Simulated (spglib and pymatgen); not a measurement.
An unreduced description of a crystal follows.

```xyz
30
Lattice="-10.5451 6.0882 0.0000 3.5150 6.0882 10.3645 -3.5150 6.0882 0.0000" Properties=species:S:1:pos:R:3 pbc="T T T"
K     -3.8139    11.4651     6.9133
K     -7.3289    13.4945     8.0965
K    -10.8439    11.4651     2.9143
K     -3.8138     7.4063     1.7311
O     -8.0844    10.9962     6.2935
O     -5.5998     9.3097     6.2935
O     -2.7318     6.3087     4.9138
O     -2.0281     9.5617     8.7163
O     -4.8961    12.5627    10.0960
O     -5.3056     7.0180     4.9138
O     -9.0581     9.5617     1.1113
O     -2.3223    11.8535    10.0960
O     -1.2726     8.0012     6.2935
O     -6.5735     7.8752     1.1113
O      0.4566     7.8752     8.7163
O     -3.4044     8.8923     4.9138
O     -5.5998     9.3097     3.5341
O     -8.3027     8.0012     3.5341
O     -7.7385    16.0674    10.0960
O     -2.8402     4.7820     1.1113
O     -6.3552    10.8702     8.7163
O     -8.0844    10.9962     3.5341
Si    -5.0576     8.6606     4.9138
Si    -2.1058     7.8562     4.9138
Si    -9.0371    17.1034    10.0960
Si    -2.5702    10.2108    10.0960
Si    -3.3495    13.1694    10.0960
Si    -7.7934    11.7903     4.9138
Zr   -10.8440    15.5239     7.5049
Zr    -7.3289     9.4357     2.3227
```

Task: What is the symmetry of this crystal? Give space group, standard cell and sites.

Result: Hexagonal, point group 6/m, Pearson symbol hP30; the primitive cell holds 30 atoms. Sites, in one of the equivalent choices of origin:

Space group P6₃/m (No. 176); a = b = 7.0301 Å, c = 10.3645 Å, α = β = 90.00°, γ = 120.00°

| atom | site | symmetry | x | y | z |
|---|---|---|---|---|---|
| K | 4f | 3.. | 0.3333 | 0.6667 | 0.0571 |
| Zr | 2b | -3.. | 0.0000 | 0.0000 | 0.0000 |
| Si | 6h | m.. | 0.3867 | 0.2594 | 0.2500 |
| O | 12i | 1 | 0.2563 | 0.2356 | 0.1169 |
| O | 6h | m.. | 0.4864 | 0.0893 | 0.2500 |

The structure is the DFT-relaxed one (GGA, GGA+U or r2SCAN) of Materials Project entry mp-6600. By spglib and pymatgen, symprec 0.01 Å.
